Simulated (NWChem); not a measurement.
System: CH$_{4}$O$_{4}$Si; SMILES O=CO[SiH](O)O

NWChem input:

```
start job
memory heap 200 mb stack 900 mb global 1100 mb
geometry units angstroms noautosym nocenter noautoz
  O     -0.563175     2.052311    -0.527575
  C      0.581460     1.744471    -0.229866
  O      0.992058     0.552534     0.203132
  Si    -0.036457    -0.837644     0.485477
  O     -1.555389    -0.420415    -0.010115
  O      0.592039    -2.131072    -0.335036
  H      1.435135     2.465459    -0.295117
  H      0.136950    -1.149961     1.925000
  H     -1.563398     0.539910    -0.264800
  H      0.354032    -2.186648    -1.277676
end
basis spherical
  O library 6-31g*
  C library 6-31g*
  Si library 6-31g*
  H library 6-31g*
end
dft
  xc b3lyp
  iterations 150
end
cosmo
  do_cosmo_smd true
  solvent dcm
end
task dft energy
```

Geometry: optimised at PBE-D3(BJ)/def2-SVP. B3LYP is NWChem's, with the RPA form of VWN correlation. Solvent: dichloromethane.

Level: B3LYP/6-31G* with SMD (1 M gas to 1 M solution), gas-phase geometry. Reactions with the solvent are ignored.

Question: Give the results of this calculation. (B3LYP/6-31G* (spherical d), SMD on the gas-phase geometry.) Quantities: solvation free energy (kcal/mol); cavity-dispersion-structure term (kcal/mol); dipole in solution (D).

Answer: solvation free energy (kcal/mol): -5.5
cavity-dispersion-structure term (kcal/mol): 0.6
dipole in solution (D): 2.03
